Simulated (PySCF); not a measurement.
Gas-phase reaction: 4 H₃SiGeH₃ = 4 GeH₃ + 2 Si₂H₅ + H₂

Energies from PySCF, thermal terms from the rigid-rotor harmonic-oscillator model, ideal gas at 1 bar. † marks an energy on the PBE0/def2-TZVP geometry and frequencies; other levels use their own. CCSD(T) freezes the core. 6-31G* has spherical d functions here. Open shells (unrestricted): GeH₃ (multiplicity 2), Si₂H₅ (multiplicity 2); the rest are closed-shell singlets. B3LYP is the form with VWN-RPA correlation. Ge: all electrons, no relativistic terms. GeH₃, Si₂H₅: computed as isolated molecules; such fragments, hydroxides, amides, oligomers or adducts are transient or little studied in the gas. CCSD(T) isn't extrapolated to the basis-set limit; its ΔH°(298 K) is 846.2 kJ in def2-SVP and 892.9 kJ in def2-TZVPP. The harmonic model lacks anharmonicity and excited electronic states, which grow with temperature; levels with a mode under 35 cm⁻¹ are left out. Internal rotation in H₃SiGeH₃, Si₂H₅ is treated as a harmonic vibration of one conformer, which makes the entropy rough.

ΔH° and ΔS° at 298 K: B3LYP/6-31G* 842 kJ, 462 J/K; BLYP/def2-TZVP† 813 kJ, 462 J/K; CCSD(T)/def2-SVP† 846 kJ, 462 J/K.

Problem. With the heat capacities included, give log10 K (1 bar) at 600, 1000, 1200, 1400, 1800 K from B3LYP/6-31G*, BLYP/def2-TZVP†, CCSD(T)/def2-SVP†.

Solution. 
```json
[
 {"T (K)": "600", "B3LYP/6-31G*": "-49.2", "BLYP/def2-TZVP†": "-46.6", "CCSD(T)/def2-SVP†": "-49.5"},
 {"T (K)": "1000", "B3LYP/6-31G*": "-20.0", "BLYP/def2-TZVP†": "-18.5", "CCSD(T)/def2-SVP†": "-20.2"},
 {"T (K)": "1200", "B3LYP/6-31G*": "-12.8", "BLYP/def2-TZVP†": "-11.5", "CCSD(T)/def2-SVP†": "-13.0"},
 {"T (K)": "1400", "B3LYP/6-31G*": "-7.7", "BLYP/def2-TZVP†": "-6.6", "CCSD(T)/def2-SVP†": "-7.8"},
 {"T (K)": "1800", "B3LYP/6-31G*": "-1.0", "BLYP/def2-TZVP†": "-0.2", "CCSD(T)/def2-SVP†": "-1.1"}
]
```
